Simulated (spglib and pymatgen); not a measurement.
```
CELL_PARAMETERS angstrom
      6.42696     0.00000     0.00000
      0.00000     6.42696     0.00000
      0.00000     0.00000     6.42696
ATOMIC_POSITIONS crystal
  Eu 0.87348 0.37348 0.12652
  Eu 0.62652 0.62652 0.62652
  Eu 0.37348 0.12652 0.87348
  Eu 0.12652 0.87348 0.37348
  Si 0.16405 0.66405 0.83595
  Si 0.33595 0.33595 0.33595
  Si 0.66405 0.83595 0.16405
  Si 0.83595 0.16405 0.66405
  Pt 0.58435 0.08435 0.41565
  Pt 0.91565 0.91565 0.91565
  Pt 0.08435 0.41565 0.58435
  Pt 0.41565 0.58435 0.08435
```

### Question
Write the same structure as an XYZ file.

### Answer

```xyz
12
Lattice="6.4270 0.0000 0.0000 0.0000 6.4270 0.0000 0.0000 0.0000 6.4270" Properties=species:S:1:pos:R:3 pbc="T T T"
Eu     5.6138     2.4003     0.8131
Eu     4.0266     4.0266     4.0266
Eu     2.4003     0.8131     5.6138
Eu     0.8131     5.6138     2.4003
Si     1.0543     4.2678     5.3726
Si     2.1591     2.1591     2.1591
Si     4.2678     5.3726     1.0543
Si     5.3726     1.0543     4.2678
Pt     3.7556     0.5421     2.6714
Pt     5.8848     5.8848     5.8848
Pt     0.5421     2.6714     3.7556
Pt     2.6714     3.7556     0.5421
```

The structure is the DFT-relaxed one (GGA, GGA+U or r2SCAN) of Materials Project entry mp-1103258. By spglib and pymatgen, symprec 0.01 Å.
